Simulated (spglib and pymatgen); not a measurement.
## Cs2TlCl5 structure problem

An unreduced description of a crystal follows.

```
CELL_PARAMETERS angstrom
     -9.41839     0.00000   -15.07144
      9.41839     7.52973    15.07144
      9.41839     7.52973     0.00000
ATOMIC_POSITIONS crystal
  Cl 0.71938 0.18014 0.50281
  Cl 0.14480 0.68382 0.74218
  Cl 0.36970 0.20670 0.96930
  Cl 0.09460 0.13362 0.79238
  Cl 0.64480 0.27978 0.14622
  Cl 0.36970 0.70670 0.96930
  Cl 0.02002 0.23326 0.43579
  Cl 0.20548 0.66624 0.50281
  Cl 0.53392 0.74716 0.43579
  Cl 0.70548 0.41872 0.75033
  Cl 0.59460 0.72958 0.19642
  Cl 0.86970 0.70670 0.96930
  Cl 0.21938 0.93262 0.75033
  Cl 0.41712 0.66920 0.75680
  Cl 0.03392 0.99468 0.18827
  Cl 0.91712 0.83904 0.58696
  Cl 0.82228 0.57436 0.35164
  Cl 0.86970 0.20670 0.96930
  Cl 0.52002 0.48078 0.18827
  Cl 0.32228 0.74420 0.18180
  Cs 0.58811 0.62775 0.79825
  Cs 0.29542 0.05406 0.37194
  Cs 0.15129 0.78565 0.14035
  Cs 0.79542 0.21078 0.21522
  Cs 0.44398 0.35934 0.56666
  Cs 0.65129 0.19093 0.73507
  Cs 0.08811 0.22247 0.20353
  Cs 0.94398 0.20262 0.72338
  Tl 0.80722 0.57419 0.85181
  Tl 0.93218 0.83921 0.08679
  Tl 0.30722 0.71425 0.71175
  Tl 0.43218 0.69915 0.22685
```

Q: What is the symmetry of this crystal? Give space group, standard cell and sites.

A: Orthorhombic, point group mmm, Pearson symbol oP32; the primitive cell holds 32 atoms. Sites, in one of the equivalent choices of origin:

Space group Pnma (No. 62); a = 9.4184 Å, b = 7.5297 Å, c = 15.0714 Å, α = β = γ = 90.00°

```
atom  site  symmetry       x       y       z
----  ----  --------  ------  ------  ------
Cs      4c       .m.  0.0316  0.7500  0.2026
Cs      4c       .m.  0.1757  0.2500  0.4216
Tl      4c       .m.  0.1875  0.2500  0.0700
Cl      4a        -1  0.0000  0.0000  0.0000
Cl      8d         1  0.1573  0.0069  0.6238
Cl      4c       .m.  0.2026  0.7500  0.4151
Cl      4c       .m.  0.0251  0.2500  0.2020
```

Coordinates from mp-541696 of the Materials Project (computed, not measured). Worked out with spglib and pymatgen to 0.01 Å.
